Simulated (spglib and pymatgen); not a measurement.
```cif
data_Al2CoZr6
_chemical_formula_sum 'Zr6 Al2 Co1'
_space_group_name_H-M_alt 'P-62m'
_space_group_IT_number 189
_space_group_name_Hall 'P -6 -2'
_cell_length_a 7.92696
_cell_length_b 7.92696
_cell_length_c 3.32844
_cell_angle_alpha 90.000
_cell_angle_beta 90.000
_cell_angle_gamma 120.000
loop_
_atom_site_label
_atom_site_type_symbol
_atom_site_symmetry_multiplicity
_atom_site_Wyckoff_symbol
_atom_site_fract_x
_atom_site_fract_y
_atom_site_fract_z
_atom_site_occupancy
Zr1 Zr 3 f 0.00000 0.59836 0.00000 1
Zr2 Zr 3 g 0.75116 0.75116 0.50000 1
Al1 Al 2 d 0.33333 0.66667 0.50000 1
Co1 Co 1 a 0.00000 0.00000 0.00000 1
```

**Question.** What layers does a cut along (001) meet, and what is the surface unit cell?

**Answer.** Surface mesh 7.927 Å × 7.927 Å, angle 120.0°, area 54.42 Å². The stacking repeats (up to a lateral shift) every 3.328 Å. Layers (atoms within 0.1 Å grouped), per mesh:

```
layer  height (Å)    atoms  gap to next (Å)
-----  ----------  -------  ---------------
1            0.00  Al2 Zr3             1.66
2            1.66   Co Zr3             1.66
```

Structure: Materials Project mp-12760, relaxed with DFT. (spglib and pymatgen; tolerance 0.01 Å.)
